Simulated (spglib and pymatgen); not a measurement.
Space group P6₃/mmc (No. 194); a = 5.995 Å, b = 5.995 Å, c = 14.869 Å, α = 90.00°, β = 90.00°, γ = 120.00°

```tsv
atom	site	symmetry	x	y	z
Ba	2b	-6m2	0.0000	0.0000	0.2500
Ba	4f	3m.	0.6667	0.3333	0.0969
Sm	2a	-3m.	0.0000	0.0000	0.0000
Ir	4f	3m.	0.3333	0.6667	0.1653
O	6h	mm2	0.0185	0.5092	0.2500
O	12k	.m.	0.1781	0.3561	0.0888
```

What layers does a cut along (110) meet, and what is the surface unit cell?

Surface mesh 10.384 Å × 14.869 Å, angle 90.0°, area 154.41 Å². The stacking repeats (up to a lateral shift) every 2.998 Å. Layers (atoms within 0.1 Å grouped), per mesh:

```csv
layer,height (Å),atoms,gap to next (Å)
1,0.00,O6 Ba6 Ir4 Sm2,1.40
2,1.40,O6,0.19
3,1.59,O6,1.40
```

The structure is the DFT-relaxed one (GGA, GGA+U or r2SCAN) of Materials Project entry mp-1205402. Analysis: spglib and pymatgen, 0.01 Å.
